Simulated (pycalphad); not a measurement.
CALPHAD calculation (pycalphad, COST 507 light-alloy database (1999)), 1 atm. The database dates from 1999; later assessments differ in places, in temperatures and in the compounds included. Amounts are mole fractions of atoms.

Question: Give the equilibrium state of Sn-0.5063Al (wt.%) at 117 °C.

Answer: BCT_A5, fraction 0.980, with 0.04 Al wt.%; FCC_A1, fraction 0.020, with >99.99 Al wt.%.

Question: Give the equilibrium state of Sn-0.5063Al (wt.%) at 237 °C.

Answer: 
```
T = 510.00 K, P = 101325 Pa, N = 1 mol of atoms
G = -27737 J/mol, H = 13512 J/mol, S = 80.88 J/(mol K)  (SER reference)
chemical potentials (J/mol): Sn -28000, Al -15997
phase             fraction      x(Sn)      x(Al)
LIQUID              0.9997     0.9784     0.0216
FCC_A1              0.0003   4.58e-05     1.0000
```

FCC_A1 is fcc; BCT_A5 is bct (Sn).
